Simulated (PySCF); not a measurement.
Gas-phase reaction: NH₃ + 3 SiCl → SiCl₃NH₂ + H + 2 Si

Computed with PySCF (xtb for GFN2) and rigid-rotor harmonic-oscillator thermochemistry at 1 bar. † marks an energy on the PBE0/def2-TZVP geometry and frequencies; other levels use their own. 6-31G* has spherical d functions here. Open shells (unrestricted): SiCl (multiplicity 2, electronic degeneracy 4), H (multiplicity 2), Si (multiplicity 3, electronic degeneracy 9); the rest are closed-shell singlets. GFN2 has no spin-polarisation term. Spin-orbit splitting is ignored; it lowers the true energy and changes the entropy of SiCl, Si. B3LYP is the form with VWN-RPA correlation. SiCl₃NH₂: computed as isolated molecules; such fragments, hydroxides, amides, oligomers or adducts are transient or little studied in the gas. The harmonic model lacks anharmonicity and excited electronic states, which grow with temperature; levels with a mode under 35 cm⁻¹ are left out. Internal rotation in SiCl₃NH₂ is treated as a harmonic vibration of one conformer, which makes the entropy rough.

ΔH° and ΔS° at 298 K: B3LYP/def2-TZVP† 177 kJ, -97 J/K; BLYP/def2-TZVP† 209 kJ, -97 J/K; GFN2-xTB 317 kJ, -93 J/K; HF/6-31G* 12 kJ, -101 J/K; M06-2X/def2-TZVP† 135 kJ, -97 J/K.

**Question.** With the heat capacities included, give log10 K (1 bar) at 600, 800, 1200, 1400, 1600 K from B3LYP/def2-TZVP†, BLYP/def2-TZVP†, GFN2-xTB, HF/6-31G*, M06-2X/def2-TZVP†.

**Answer.** 
```tsv
T (K)	B3LYP/def2-TZVP†	BLYP/def2-TZVP†	GFN2-xTB	HF/6-31G*	M06-2X/def2-TZVP†
600	-20.1	-22.9	-32.1	-6.0	-16.5
800	-16.0	-18.1	-24.9	-5.5	-13.2
1200	-11.6	-13.0	-17.5	-4.7	-9.8
1400	-10.3	-11.5	-15.4	-4.4	-8.7
1600	-9.3	-10.3	-13.7	-4.2	-7.9
```
